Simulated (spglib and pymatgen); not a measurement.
## ErAs in Fm-3m

Space group Fm-3m (No. 225); a = b = c = 5.749 Å, α = β = γ = 90.00°

```csv
atom,site,symmetry,x,y,z
Er,4b,m-3m,0.5000,0.5000,0.5000
As,4a,m-3m,0.0000,0.0000,0.0000
```

Question: Do the factor-group analysis of the Γ-point phonons.

Answer: Point group m-3m, 2 atoms in the primitive cell, 6 modes. Γ = 2T1u. Acoustic: T1u. IR active: T1u. Raman active: none. Silent: none. (Labels as in phonopy's character tables, standard setting.)

Coordinates from mp-1688 of the Materials Project (computed, not measured). Analysis: spglib and pymatgen, 0.01 Å.
